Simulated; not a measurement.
# CsLi2Cl3 (Immm): the host for defect calculations, part 2 of 3

Aim: the runs on the perfect crystal CsLi2Cl3 (Immm) that a defect calculation needs first.

Plane-wave PAW DFPT, PBEsol; dielectric tensors, Born charges and zone-centre modes of the host (the session's first sound run).

So far. Step 2 (Dielectric tensors of the host): The principal values of the electronic dielectric tensor are 2.78, 2.85 and 2.89. The principal values of the static dielectric tensor are 6.77, 7.27 and 18.28.

### 5. Defect free supercell relaxed from its symmetric sites

This cell, the one that will hold the defects, is built from the relaxed host. Its coarser k-points can move the atoms a little, so it is relaxed from the symmetric sites, as the reference for the test of stability.

This step: plane-wave PAW DFT, PBEsol; relaxation of the defect-free supercell from its symmetric sites.

pristine.symmetric/input.yaml reads:

```yaml
crystal:
  lattice:
    - [13.5032318576, 0.0, 0.0]
    - [4.5010772859, 10.2463426693, 0.0]
    - [0.0, 0.0, 12.2489259502]
  atoms:
    - { symbol: Cs, position: [0.0, 0.0, 0.5] }
    - { symbol: Cs, position: [0.0833333333, 0.25, 0.0] }
    - { symbol: Cs, position: [0.1666666667, 0.5, 0.5] }
    - { symbol: Cs, position: [0.25, 0.75, 0.0] }
    - { symbol: Li, position: [0.0, 0.0, 0.8071651388] }
    - { symbol: Li, position: [0.0833333333, 0.25, 0.3071651388] }
    - { symbol: Li, position: [0.1666666667, 0.5, 0.8071651388] }
    - { symbol: Li, position: [0.25, 0.75, 0.3071651388] }
    - { symbol: Li, position: [0.0, 0.0, 0.1928348612] }
    - { symbol: Li, position: [0.0833333333, 0.25, 0.6928348612] }
    - { symbol: Li, position: [0.1666666667, 0.5, 0.1928348612] }
    - { symbol: Li, position: [0.25, 0.75, 0.6928348612] }
    - { symbol: Cl, position: [0.0, 0.5, 0.2720695979] }
    - { symbol: Cl, position: [0.0833333333, 0.75, 0.7720695979] }
    - { symbol: Cl, position: [0.1666666667, 0.0, 0.2720695979] }
    - { symbol: Cl, position: [0.25, 0.25, 0.7720695979] }
    - { symbol: Cl, position: [0.0, 0.5, 0.7279304021] }
    - { symbol: Cl, position: [0.0833333333, 0.75, 0.2279304021] }
    - { symbol: Cl, position: [0.1666666667, 0.0, 0.7279304021] }
    - { symbol: Cl, position: [0.25, 0.25, 0.2279304021] }
    - { symbol: Cl, position: [0.0, 0.0, 0.0] }
    - { symbol: Cl, position: [0.0833333333, 0.25, 0.5] }
    - { symbol: Cl, position: [0.1666666667, 0.5, 0.0] }
    - { symbol: Cl, position: [0.25, 0.75, 0.5] }
    - { symbol: Cs, position: [0.3333333333, 0.0, 0.5] }
    - { symbol: Cs, position: [0.4166666667, 0.25, 0.0] }
    - { symbol: Cs, position: [0.5, 0.5, 0.5] }
    - { symbol: Cs, position: [0.5833333333, 0.75, 0.0] }
    - { symbol: Li, position: [0.3333333333, 0.0, 0.8071651388] }
    - { symbol: Li, position: [0.4166666667, 0.25, 0.3071651388] }
    - { symbol: Li, position: [0.5, 0.5, 0.8071651388] }
    - { symbol: Li, position: [0.5833333333, 0.75, 0.3071651388] }
    - { symbol: Li, position: [0.3333333333, 0.0, 0.1928348612] }
    - { symbol: Li, position: [0.4166666667, 0.25, 0.6928348612] }
    - { symbol: Li, position: [0.5, 0.5, 0.1928348612] }
    - { symbol: Li, position: [0.5833333333, 0.75, 0.6928348612] }
    - { symbol: Cl, position: [0.3333333333, 0.5, 0.2720695979] }
    - { symbol: Cl, position: [0.4166666667, 0.75, 0.7720695979] }
    - { symbol: Cl, position: [0.5, 0.0, 0.2720695979] }
    - { symbol: Cl, position: [0.5833333333, 0.25, 0.7720695979] }
    - { symbol: Cl, position: [0.3333333333, 0.5, 0.7279304021] }
    - { symbol: Cl, position: [0.4166666667, 0.75, 0.2279304021] }
    - { symbol: Cl, position: [0.5, 0.0, 0.7279304021] }
    - { symbol: Cl, position: [0.5833333333, 0.25, 0.2279304021] }
    - { symbol: Cl, position: [0.3333333333, 0.0, 0.0] }
    - { symbol: Cl, position: [0.4166666667, 0.25, 0.5] }
    - { symbol: Cl, position: [0.5, 0.5, 0.0] }
    - { symbol: Cl, position: [0.5833333333, 0.75, 0.5] }
    - { symbol: Cs, position: [0.6666666667, 0.0, 0.5] }
    - { symbol: Cs, position: [0.75, 0.25, 0.0] }
    - { symbol: Cs, position: [0.8333333333, 0.5, 0.5] }
    - { symbol: Cs, position: [0.9166666667, 0.75, 0.0] }
    - { symbol: Li, position: [0.6666666667, 0.0, 0.8071651388] }
    - { symbol: Li, position: [0.75, 0.25, 0.3071651388] }
    - { symbol: Li, position: [0.8333333333, 0.5, 0.8071651388] }
    - { symbol: Li, position: [0.9166666667, 0.75, 0.3071651388] }
    - { symbol: Li, position: [0.6666666667, 0.0, 0.1928348612] }
    - { symbol: Li, position: [0.75, 0.25, 0.6928348612] }
    - { symbol: Li, position: [0.8333333333, 0.5, 0.1928348612] }
    - { symbol: Li, position: [0.9166666667, 0.75, 0.6928348612] }
    - { symbol: Cl, position: [0.6666666667, 0.5, 0.2720695979] }
    - { symbol: Cl, position: [0.75, 0.75, 0.7720695979] }
    - { symbol: Cl, position: [0.8333333333, 0.0, 0.2720695979] }
    - { symbol: Cl, position: [0.9166666667, 0.25, 0.7720695979] }
    - { symbol: Cl, position: [0.6666666667, 0.5, 0.7279304021] }
    - { symbol: Cl, position: [0.75, 0.75, 0.2279304021] }
    - { symbol: Cl, position: [0.8333333333, 0.0, 0.7279304021] }
    - { symbol: Cl, position: [0.9166666667, 0.25, 0.2279304021] }
    - { symbol: Cl, position: [0.6666666667, 0.0, 0.0] }
    - { symbol: Cl, position: [0.75, 0.25, 0.5] }
    - { symbol: Cl, position: [0.8333333333, 0.5, 0.0] }
    - { symbol: Cl, position: [0.9166666667, 0.75, 0.5] }
basis:
  ecutwfc: 420
  xc_grid: 2
hamiltonian:
  xc: pbesol
kpoints:
  mp_grid: { grid: [1, 1, 1], shift: [0.25, 0.25, 0.25] }
scf:
  occupations: { method: fermi_dirac, width: 0.01 }
  max_iter: 80
output:
  forces: true
relax:
  f_tol: 0.01
  max_steps: 60
  escape_saddle: false
checkpoint:
  write: "../pristine.symmetric.run"
  compress: false
  write_wavefunctions: false
  write_every: 100000
```

On the command line:

```sh
$ dft run input.yaml --threads 4 --pin off --max-ram 7536MiB --backend cpu --events-out ev --progress --plain --runs-dir out
```

Numbers of over 12 decimals in the logs are rounded to 6 here.

The log of the run:

```text
[...]
Crystal: 72 atoms, lattice volume = 1694.746 Å³
Basis set: ecut = 420 eV, 33169 PW (Γ), exchange–correlation on 192×150×180 points (8 copies of the dense FFT grid, shifted against one another)
Bands: 288, of which v1, the nominal top of the filled ones, is band 216 counted from 1 (215 counted from 0)
Symmetry: 24 space group operations
k-points: 1
[...]
SCF iter   1: F=—  HF=-110226.028900 eV  |F-HF|=—  |Δ(HF+E_count)|=         —  Δρ=3.34e-3  dr2=2.67e-1  ethr=1.77e-3  ⟨swp⟩=8.0  Hψ=1388  notcnv=0  defer=34
[...]
SCF iter   6: F=-110225.917361 eV  HF=-110225.917361 eV  |F-HF|=7.34e-8  |Δ(HF+E_count)|=   4.64e-6  Δρ=2.51e-6  dr2=1.45e-7  ethr=5.79e-10  ⟨swp⟩=3.0  Hψ=700  notcnv=0
SCF 1 converged in 6 iterations: F = -110225.917361 eV  dr2 = 1.45e-7
[...]
relax step   1: F+E_penalty+E_count = -110225.91736127 eV  Δ(F+E_penalty+E_count) = +0.000e0 eV  max|allowed force component| = 8.603e-3 eV/Å  Δτ_max = 0.0000 Å  (6 SCF iters, dr2 threshold 2.50e-6 eV, accepted)
[...]
iter 1 solved again at ethr=3.96e-11 eV; its pass at ethr=3.10e-3 eV (dr2=1.71e-7 eV) is discarded
[...]
SCF iter   3: F=-110225.917361 eV  HF=-110225.917361 eV  |F-HF|=1.47e-8  |Δ(HF+E_count)|=   5.14e-8  Δρ=7.07e-7  dr2=1.35e-8  ethr=1.20e-11  ⟨swp⟩=2.0  Hψ=787  notcnv=0
SCF 2 converged in 3 iterations: F = -110225.917361 eV  dr2 = 1.35e-8
relax step   2: F+E_penalty+E_count = -110225.91736132 eV  Δ(F+E_penalty+E_count) = -4.546e-8 eV  max|allowed force component| = 8.583e-3 eV/Å  Δτ_max = 0.0000 Å  (3 SCF iters, accepted)
SCF converged after 3 iterations
Free energy (F): -110225.917361 eV
[...]
Internal energy: -110225.917361 eV  (E = F + TS)
E sigma→0 (E₀):  -110225.917361 eV
Fermi energy:    4.931756 eV
[...]
--- Forces (eV/Å), atoms counted from 1 ---
  atom   1  Cs    -0.00000000     0.00000000     0.00000000
  atom   2  Cs     0.00000000     0.00000000    -0.00000000
  atom   3  Cs     0.00000000     0.00000000    -0.00000000
  atom   4  Cs    -0.00000000    -0.00000000     0.00000000
  atom   5  Li     0.00011534     0.00005989     0.00480332
  atom   6  Li     0.00011534     0.00005989     0.00480332
  atom   7  Li     0.00011534     0.00005989     0.00480332
  atom   8  Li     0.00011534     0.00005989     0.00480332
  atom   9  Li    -0.00011534    -0.00005989    -0.00480332
  atom  10  Li    -0.00011534    -0.00005989    -0.00480332
  atom  11  Li    -0.00011534    -0.00005989    -0.00480332
  atom  12  Li    -0.00011534    -0.00005989    -0.00480332
  atom  13  Cl     0.00000516    -0.00028545     0.00858265
  atom  14  Cl     0.00000516    -0.00028545     0.00858265
  atom  15  Cl     0.00000516    -0.00028545     0.00858265
  atom  16  Cl     0.00000516    -0.00028545     0.00858265
  atom  17  Cl    -0.00000516     0.00028545    -0.00858265
  atom  18  Cl    -0.00000516     0.00028545    -0.00858265
  atom  19  Cl    -0.00000516     0.00028545    -0.00858265
  atom  20  Cl    -0.00000516     0.00028545    -0.00858265
  atom  21  Cl     0.00000000     0.00000000    -0.00000000
  atom  22  Cl     0.00000000    -0.00000000     0.00000000
  atom  23  Cl     0.00000000     0.00000000     0.00000000
  atom  24  Cl     0.00000000    -0.00000000    -0.00000000
  atom  25  Cs    -0.00000000    -0.00000000    -0.00000000
  atom  26  Cs    -0.00000000    -0.00000000    -0.00000000
  atom  27  Cs     0.00000000     0.00000000     0.00000000
  atom  28  Cs    -0.00000000     0.00000000    -0.00000000
  atom  29  Li     0.00011534     0.00005989     0.00480332
  atom  30  Li     0.00011534     0.00005989     0.00480332
  atom  31  Li     0.00011534     0.00005989     0.00480332
  atom  32  Li     0.00011534     0.00005989     0.00480332
  atom  33  Li    -0.00011534    -0.00005989    -0.00480332
  atom  34  Li    -0.00011534    -0.00005989    -0.00480332
  atom  35  Li    -0.00011534    -0.00005989    -0.00480332
  atom  36  Li    -0.00011534    -0.00005989    -0.00480332
  atom  37  Cl     0.00000516    -0.00028545     0.00858265
  atom  38  Cl     0.00000516    -0.00028545     0.00858265
  atom  39  Cl     0.00000516    -0.00028545     0.00858265
  atom  40  Cl     0.00000516    -0.00028545     0.00858265
[...]
atom  61  Cl     0.00000516    -0.00028545     0.00858265
  atom  62  Cl     0.00000516    -0.00028545     0.00858265
  atom  63  Cl     0.00000516    -0.00028545     0.00858265
  atom  64  Cl     0.00000516    -0.00028545     0.00858265
  atom  65  Cl    -0.00000516     0.00028545    -0.00858265
  atom  66  Cl    -0.00000516     0.00028545    -0.00858265
  atom  67  Cl    -0.00000516     0.00028545    -0.00858265
  atom  68  Cl    -0.00000516     0.00028545    -0.00858265
  atom  69  Cl     0.00000000     0.00000000    -0.00000000
  atom  70  Cl     0.00000000     0.00000000     0.00000000
  atom  71  Cl     0.00000000    -0.00000000     0.00000000
  atom  72  Cl    -0.00000000     0.00000000     0.00000000
  max |Σ_I F_I| component: 3.79e-19 eV/Å
--- Relaxed structure (2 steps of the walk, 2 accepted, 0 SCFs on fresh bases) ---
  F+E_penalty+E_count = -110225.91736132 eV   max|allowed force component| = 8.583e-3 eV/Å
  atoms:
    - { symbol: Cs, position: [0.0, 0.0, 0.5] }
    - { symbol: Cs, position: [0.083333, 0.25, 0.0] }
    - { symbol: Cs, position: [0.166667, 0.5, 0.5] }
    - { symbol: Cs, position: [0.250000, 0.750000, 0.0] }
    - { symbol: Li, position: [0.0, 0.0, 0.807165] }
    - { symbol: Li, position: [0.083333, 0.25, 0.3071651388] }
    - { symbol: Li, position: [0.166667, 0.5, 0.807165] }
    - { symbol: Li, position: [0.250000, 0.750000, 0.3071651388] }
    - { symbol: Li, position: [0.0, 0.0, 0.1928348612] }
    - { symbol: Li, position: [0.083333, 0.25, 0.6928348612] }
    - { symbol: Li, position: [0.166667, 0.5, 0.1928348612] }
    - { symbol: Li, position: [0.250000, 0.750000, 0.6928348612] }
    - { symbol: Cl, position: [-2.7755575615628914e-17, 0.5, 0.2720695979] }
    - { symbol: Cl, position: [0.083333, 0.750000, 0.772070] }
    - { symbol: Cl, position: [0.166667, 0.0, 0.2720695979] }
    - { symbol: Cl, position: [0.25, 0.25, 0.772070] }
    - { symbol: Cl, position: [-2.7755575615628914e-17, 0.5, 0.7279304021] }
    - { symbol: Cl, position: [0.083333, 0.750000, 0.2279304021] }
    - { symbol: Cl, position: [0.166667, 0.0, 0.7279304021] }
    - { symbol: Cl, position: [0.25, 0.25, 0.2279304021] }
    - { symbol: Cl, position: [0.0, 0.0, 0.0] }
    - { symbol: Cl, position: [0.083333, 0.25, 0.5] }
    - { symbol: Cl, position: [0.166667, 0.5, 0.0] }
    - { symbol: Cl, position: [0.250000, 0.750000, 0.5] }
    - { symbol: Cs, position: [0.333333, 0.0, 0.5] }
    - { symbol: Cs, position: [0.416667, 0.25, 0.0] }
    - { symbol: Cs, position: [0.5, 0.5, 0.5] }
    - { symbol: Cs, position: [0.583333, 0.750000, 0.0] }
    - { symbol: Li, position: [0.333333, 0.0, 0.807165] }
    - { symbol: Li, position: [0.416667, 0.25, 0.3071651388] }
    - { symbol: Li, position: [0.5, 0.5, 0.807165] }
    - { symbol: Li, position: [0.583333, 0.750000, 0.3071651388] }
    - { symbol: Li, position: [0.333333, 0.0, 0.1928348612] }
    - { symbol: Li, position: [0.416667, 0.25, 0.6928348612] }
    - { symbol: Li, position: [0.5, 0.5, 0.1928348612] }
    - { symbol: Li, position: [0.583333, 0.750000, 0.6928348612] }
    - { symbol: Cl, position: [0.333333, 0.5, 0.2720695979] }
    - { symbol: Cl, position: [0.416667, 0.750000, 0.772070] }
    - { symbol: Cl, position: [0.5, 0.0, 0.2720695979] }
    - { symbol: Cl, position: [0.583333, 0.25, 0.772070] }
    - { symbol: Cl, position: [0.333333, 0.5, 0.7279304021] }
    - { symbol: Cl, position: [0.416667, 0.750000, 0.2279304021] }
    - { symbol: Cl, position: [0.5, 0.0, 0.7279304021] }
    - { symbol: Cl, position: [0.583333, 0.25, 0.2279304021] }
    - { symbol: Cl, position: [0.333333, 0.0, 0.0] }
    - { symbol: Cl, position: [0.416667, 0.25, 0.5] }
    - { symbol: Cl, position: [0.5, 0.5, 0.0] }
    - { symbol: Cl, position: [0.583333, 0.750000, 0.5] }
    - { symbol: Cs, position: [0.666667, 0.0, 0.5] }
    - { symbol: Cs, position: [0.75, 0.25, 0.0] }
    - { symbol: Cs, position: [0.833333, 0.5, 0.5] }
    - { symbol: Cs, position: [0.916667, 0.750000, 0.0] }
    - { symbol: Li, position: [0.666667, 0.0, 0.807165] }
    - { symbol: Li, position: [0.75, 0.25, 0.3071651388] }
    - { symbol: Li, position: [0.833333, 0.5, 0.807165] }
    - { symbol: Li, position: [0.916667, 0.750000, 0.3071651388] }
    - { symbol: Li, position: [0.666667, 0.0, 0.1928348612] }
    - { symbol: Li, position: [0.75, 0.25, 0.6928348612] }
    - { symbol: Li, position: [0.833333, 0.5, 0.1928348612] }
    - { symbol: Li, position: [0.916667, 0.750000, 0.6928348612] }
    - { symbol: Cl, position: [0.666667, 0.5, 0.2720695979] }
    - { symbol: Cl, position: [0.75, 0.750000, 0.772070] }
    - { symbol: Cl, position: [0.833333, 0.0, 0.2720695979] }
    - { symbol: Cl, position: [0.916667, 0.25, 0.772070] }
    - { symbol: Cl, position: [0.666667, 0.5, 0.7279304021] }
    - { symbol: Cl, position: [0.75, 0.750000, 0.2279304021] }
    - { symbol: Cl, position: [0.833333, 0.0, 0.7279304021] }
    - { symbol: Cl, position: [0.916667, 0.25, 0.2279304021] }
    - { symbol: Cl, position: [0.666667, 0.0, 0.0] }
    - { symbol: Cl, position: [0.75, 0.25, 0.5] }
    - { symbol: Cl, position: [0.833333, 0.5, 0.0] }
    - { symbol: Cl, position: [0.916667, 0.750000, 0.5] }
```

It took 22 s on 4 threads of Arm Neoverse V1, shared host; peak memory 2.9 GiB; 79 s of CPU time.

No atom moved by 0.005 Å in the relaxation.

[end of part 2 of 3]

[Logs are printed without paths, hosts, clocks, repeated set-up lines and the standing remarks that a program may print on its own settings, such as how far it seeks lower states.]

[Hosts, paths, dates, database ids (printed as entryN), source tags and the programs' standing remarks are cut or masked in the printed files.]

[Runs of the host that timed out are not shown.]

[For some hosts the program warned that the k-mesh of the response run may be too coarse for force constants and the static dielectric constant; such warnings are not always shown.]
